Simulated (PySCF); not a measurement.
Gas-phase reaction: 2 GeF₃ + 4 Cl₂ = 2 GeCl₄ + 3 F₂

Computed with PySCF and rigid-rotor harmonic-oscillator thermochemistry at 1 bar. † marks an energy on the PBE0/def2-TZVP geometry and frequencies; other levels use their own. CCSD(T) freezes the core. Open shells (unrestricted): GeF₃ (multiplicity 2); the rest are closed-shell singlets. B3LYP is the form with VWN-RPA correlation. Ge: all electrons, no relativistic terms. GeF₃: computed as isolated molecules; such fragments, hydroxides, amides, oligomers or adducts are transient or little studied in the gas. CCSD(T) isn't extrapolated to the basis-set limit; its ΔH°(298 K) is 350.5 kJ in def2-SVP and 440.0 kJ in def2-TZVPP. The harmonic model lacks anharmonicity and excited electronic states, which grow with temperature; levels with a mode under 35 cm⁻¹ are left out.

| level | ΔE electronic, kJ | ΔH°(298 K), kJ | ΔS°(298 K), J/K | ΔG°(600 K), kJ |
|---|---|---|---|---|
| B3LYP/def2-TZVP† | 531 | 536 | -187 | 647 |
| CCSD(T)/def2-SVP† | 346 | 350 | -187 | 461 |
| PBE/def2-SVP | 359 | 364 | -189 | 476 |
| PBE0/def2-SVP† | 346 | 351 | -187 | 461 |
| PBE0/def2-TZVP | 471 | 476 | -187 | 587 |
| LDA/def2-TZVP† | 460 | 465 | -187 | 575 |
| ωB97M-V/def2-TZVP† | 470 | 475 | -187 | 585 |
| ωB97X-V/def2-TZVP† | 446 | 450 | -187 | 561 |
ΔH° is lowest at CCSD(T)/def2-SVP† and highest at B3LYP/def2-TZVP†. No reference value is set beside these.
